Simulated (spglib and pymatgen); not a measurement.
## La3AlZnS7: one structure

An unreduced description of a crystal follows.

```cif
data_Al2La6S14Zn2
_chemical_formula_sum 'Al2 La6 S14 Zn2'
_space_group_name_H-M_alt 'P 1'
_space_group_IT_number 1
_cell_length_a 11.89970
_cell_length_b 11.89970
_cell_length_c 5.98890
_cell_angle_alpha 120.217
_cell_angle_beta 120.217
_cell_angle_gamma 51.197
loop_
_space_group_symop_operation_xyz
  'x, y, z'
loop_
_atom_site_label
_atom_site_type_symbol
_atom_site_fract_x
_atom_site_fract_y
_atom_site_fract_z
_atom_site_occupancy
Al1 Al 0.52546 0.79008 0.45326 1
Al2 Al 0.85880 0.12341 0.61992 1
La1 La 0.43450 0.08487 0.23853 1
La2 La 0.06263 0.21437 0.49616 1
La3 La 0.82026 0.58624 0.12566 1
La4 La 0.32163 0.69911 0.73990 1
La5 La 0.94976 0.82861 0.99753 1
La6 La 0.56400 0.32724 0.11040 1
S1 S 0.67670 0.86775 0.53265 1
S2 S 0.03956 0.68974 0.45985 1
S3 S 0.27256 0.60931 0.11242 1
S4 S 0.42513 0.37631 0.53199 1
S5 S 0.29655 0.94131 0.22606 1
S6 S 0.11170 0.30417 0.14642 1
S7 S 0.52546 0.79008 0.82357 1
S8 S 0.34470 0.22374 0.79899 1
S9 S 0.60314 0.56116 0.15250 1
S10 S 0.78112 0.35232 0.62164 1
S11 S 0.70756 0.04573 0.24149 1
S12 S 0.95913 0.53717 0.72685 1
S13 S 0.08771 0.97217 0.54808 1
S14 S 0.85880 0.12341 0.99023 1
Zn1 Zn 0.19213 0.45674 0.62707 1
Zn2 Zn 0.19213 0.45674 0.12707 1
```

**Question.** Reduce this cell to its standard setting and name the space group.

**Answer.** Hexagonal, point group 6, Pearson symbol hP24; the primitive cell holds 24 atoms. Sites, in one of the equivalent choices of origin:

Space group P6₃ (No. 173); a = 10.283 Å, b = 10.283 Å, c = 5.989 Å, α = 90.00°, β = 90.00°, γ = 120.00°

```csv
atom,site,symmetry,x,y,z
La,6c,1,0.3719,0.2424,0.2395
Al,2b,3..,0.3333,0.6667,0.1581
Zn,2a,3..,0.0000,0.0000,0.4986
S,6c,1,0.0804,0.2330,0.2509
S,6c,1,0.1044,0.5890,0.0086
S,2b,3..,0.6667,0.3333,0.0284
```

Structure: Materials Project mp-1191872, relaxed with DFT. (spglib and pymatgen; tolerance 0.01 Å.)
